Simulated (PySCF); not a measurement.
A structure optimised at PBE-D3(BJ)/def2-SVP, used in a PySCF frequency run:

```xyz
9

Zr     0.0000     0.0000     0.0000
O      1.1194     1.1194    -1.1194
H      1.6761     1.6761    -1.6761
O     -1.1194     1.1194     1.1194
H     -1.6761     1.6761     1.6761
O     -1.1194    -1.1194    -1.1194
H     -1.6761    -1.6761    -1.6761
O      1.1194    -1.1194     1.1194
H      1.6761    -1.6761     1.6761
```
Charge 0, spin multiplicity 1.

Problem. Write its SMILES, formula and point group.

Solution. [OH][Zr]([OH])([OH])[OH], H₄O₄Zr, Td

Problem. What are its rotational constants (standard atomic weights)?

Solution. 2.7612, 2.7612, 2.7612 GHz
